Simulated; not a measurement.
DFT, PBE, plane waves, the program's default PAW files, spin-polarised: Gd, supercell, atoms displaced (from the phase in space group 166, mp-570087), 3 atoms, spin-polarised from a ferromagnetic start (7 μB on Gd). Basis and mesh were picked for this test and aren't claimed converged.

```
Quantity                                                          Result
---------------------------------------  -------------------------------
cell                                     9.15, 9.15, 9.15 Å; 23, 23, 23°
distance to the nearest atom                              3.59 to 3.60 Å
task                                                        single point
k mesh                                                             6×6×6
hamiltonian.xc                                                       pbe
kind of files                                                        paw
scf.occupations.method                                          gaussian
scf.occupations.width                                             0.2 eV
output.forces                                                       true
magnetization.spin_polarized                                        true
binding of workers (--pin)                                           off
k-point pools (--kpoint-pools)                                         1
memory maximum (--max-ram)                                          8GiB
accuracy                                                medium (default)
basis.precision                                           auto (default)
basis.xc_grid                                                2 (default)
scf.eigensolver.kind                                      auto (default)
scf.convergence.dr2_threshold                            1e-07 (default)
scf.lower_state_search                                   light (default)
k-points after symmetry (for each spin)                              112
bands at the start                                                    45
electrons                                                             54
plane waves at Γ                                                    2003
cutoff (eV)                                                          420
FFT grid                                                        25×25×64
symmetry operations                                                    1
```

One run each.

All on 4 threads. Base settings, kept where nothing else is said: scf.mixing.algorithm = auto (default), scf.mixing.preconditioner = auto (default), scf.algorithm = auto (default) (scf.mixing.beta, scf.mixing.ndim, scf.mixing.q_tf, scf.mixing.beta_mag not set). The settings tried:
- scf.mixing.algorithm = broyden, scf.mixing.preconditioner = kerker
- scf.mixing.algorithm = broyden, scf.mixing.preconditioner = kerker, scf.mixing.q_tf = 1.5 1/Å
- scf.mixing.preconditioner = ldos
- scf.algorithm = direct_min
- scf.mixing.algorithm = broyden, scf.mixing.beta = 0.3
- scf.mixing.algorithm = broyden, scf.mixing.beta = 0.1
- scf.mixing.ndim = 16
- scf.mixing.algorithm = broyden
- scf.mixing.algorithm = broyden, scf.mixing.beta = 0.7
- scf.mixing.algorithm = broyden, scf.mixing.beta = 1
- scf.mixing.ndim = 4
- the base settings
- scf.mixing.preconditioner = kerker_dos
- scf.mixing.algorithm = anderson, scf.mixing.ndim = 16
- scf.mixing.algorithm = broyden, scf.mixing.preconditioner = none
- scf.mixing.algorithm = anderson, scf.mixing.ndim = 4
- scf.mixing.preconditioner = kerker
- scf.mixing.algorithm = broyden, scf.mixing.beta_mag = 0.3
- scf.mixing.preconditioner = none
- scf.mixing.algorithm = anderson
- scf.mixing.preconditioner = local_kerker
- scf.mixing.algorithm = broyden, scf.mixing.beta_mag = 2
- scf.mixing.algorithm = anderson, scf.mixing.ndim = 1
- scf.mixing.algorithm = msr1
- scf.mixing.algorithm = broyden, scf.mixing.preconditioner = kerker, scf.mixing.q_tf = 0.5 1/Å

Predict which of these converge in the fewest SCF iterations (all cycles of the run, searches included).

Fewest SCF iterations (all cycles of the run, searches included): scf.algorithm = direct_min (10). Most among those that reach the base run's result: scf.mixing.algorithm = anderson, scf.mixing.ndim = 1 (54). All converged.

| setting | SCF iterations (all cycles of the run, searches included) | applications of H to a band | end |
|---|---|---|---|
| scf.algorithm = direct_min | 10 | 1915130 | converged |
| the base settings | 14 | 296027 | converged |
| scf.mixing.algorithm = msr1 | 14 | 296027 | converged |
| scf.mixing.preconditioner = kerker | 14 | 296027 | converged |
| scf.mixing.preconditioner = ldos | 14 | 306006 | converged |
| scf.mixing.algorithm = broyden, scf.mixing.beta = 0.7 | 14 | 290288 | converged |
| scf.mixing.ndim = 16 | 14 | 295895 | converged |
| scf.mixing.algorithm = broyden, scf.mixing.beta = 1 | 15 | 320974 | converged |
| scf.mixing.ndim = 4 | 15 | 315631 | converged |
| scf.mixing.algorithm = broyden | 16 | 319066 | converged |
| scf.mixing.algorithm = anderson | 16 | 318033 | converged |
| scf.mixing.preconditioner = kerker_dos | 16 | 315931 | converged |
| scf.mixing.algorithm = broyden, scf.mixing.preconditioner = kerker | 16 | 319066 | converged |
| scf.mixing.algorithm = broyden, scf.mixing.beta = 0.3 | 16 | 319066 | converged |
| scf.mixing.algorithm = anderson, scf.mixing.ndim = 16 | 16 | 317662 | converged |
| scf.mixing.algorithm = broyden, scf.mixing.preconditioner = kerker, scf.mixing.q_tf = 1.5 1/Å | 17 | 350412 | converged |
| scf.mixing.algorithm = broyden, scf.mixing.beta_mag = 0.3 | 17 | 342332 | converged |
| scf.mixing.preconditioner = local_kerker | 18 | 346685 | converged |
| scf.mixing.algorithm = anderson, scf.mixing.ndim = 4 | 19 | 348174 | converged |
| scf.mixing.algorithm = broyden, scf.mixing.beta_mag = 2 | 20 | 384802 | converged |
| scf.mixing.algorithm = broyden, scf.mixing.preconditioner = none | 21 | 420914 | converged |
| scf.mixing.algorithm = broyden, scf.mixing.preconditioner = kerker, scf.mixing.q_tf = 0.5 1/Å | 21 | 410759 | converged |
| scf.mixing.preconditioner = none | 24 | 471801 | converged |
| scf.mixing.algorithm = broyden, scf.mixing.beta = 0.1 | 24 | 448785 | converged |
| scf.mixing.algorithm = anderson, scf.mixing.ndim = 1 | 54 | 606247 | converged |

An iteration's cost differs between solvers, so these counts don't give the time.

Keys are those of the program.
